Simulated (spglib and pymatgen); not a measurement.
Tl₂CuAsO₄: one structure

```cif
data_As2Cu2O8Tl4
_chemical_formula_sum 'Tl4 Cu2 As2 O8'
_space_group_name_H-M_alt 'P21'
_space_group_IT_number 4
_space_group_name_Hall 'P 2yb'
_cell_length_a 6.16702
_cell_length_b 5.48877
_cell_length_c 8.94658
_cell_angle_alpha 90.000
_cell_angle_beta 99.465
_cell_angle_gamma 90.000
loop_
_space_group_symop_operation_xyz
  'x, y, z'
  '-x, y+1/2, -z'
loop_
_atom_site_label
_atom_site_type_symbol
_atom_site_symmetry_multiplicity
_atom_site_Wyckoff_symbol
_atom_site_fract_x
_atom_site_fract_y
_atom_site_fract_z
_atom_site_occupancy
Tl1 Tl 2 a 0.21133 0.01194 0.18538 1
Tl2 Tl 2 a 0.73390 0.00052 0.48821 1
Cu1 Cu 2 a 0.66394 0.93708 0.01224 1
As1 As 2 a 0.24379 0.01116 0.78235 1
O1 O 2 a 0.19570 0.32718 0.79698 1
O2 O 2 a 0.14256 0.93050 0.59819 1
O3 O 2 a 0.47049 0.47882 0.18863 1
O4 O 2 a 0.87917 0.35020 0.08954 1
```

Question: Which lines does a powder of this crystal give with Cu Kα radiation (λ = 1.54184 Å)?

Answer: Simulated powder pattern, Cu Kα, λ = 1.54184 Å (kinematic, ideal powder, no thermal factors, no anomalous dispersion; the 30 strongest lines at most, above 1 %, up to 2θ = 90°):

```
2θ (°)  d (Å)  I/Imax (%)       hkl
------  -----  ----------  --------
19.04   4.661          11     (011)
23.01   3.865          23  (-1 1 1)
25.06   3.554          43     (111)
26.84   3.322         9.4     (102)
28.12   3.173         100  (-1 1 2)
29.37   3.042          44     (200)
30.39   2.942          26     (003)
31.48   2.842          49     (112)
32.63   2.744          42     (020)
33.69   2.660          13     (210)
33.76   2.655         8.2  (-2 1 1)
38.94   2.313          10  (-2 0 3)
40.91   2.206         6.3     (004)
42.74   2.116         6.6     (122)
44.46   2.038          25     (220)
45.19   2.007          18     (023)
46.33   1.960         8.5     (203)
46.72   1.944         6.0  (-2 0 4)
49.07   1.856         7.6     (114)
49.15   1.854          20  (-3 1 2)
50.63   1.803          11     (311)
51.68   1.769        10.0  (-2 2 3)
53.83   1.703         7.5     (131)
54.32   1.689          13  (-1 1 5)
55.51   1.655          15  (-1 3 2)
57.51   1.603         8.4     (132)
57.82   1.595         8.4     (223)
58.15   1.586         6.1  (-2 2 4)
66.48   1.406         9.2  (-3 1 5)
70.22   1.340         7.0  (-3 3 2)
```

Structure: Materials Project mp-559727, relaxed with DFT. Analysis: spglib and pymatgen, 0.01 Å.
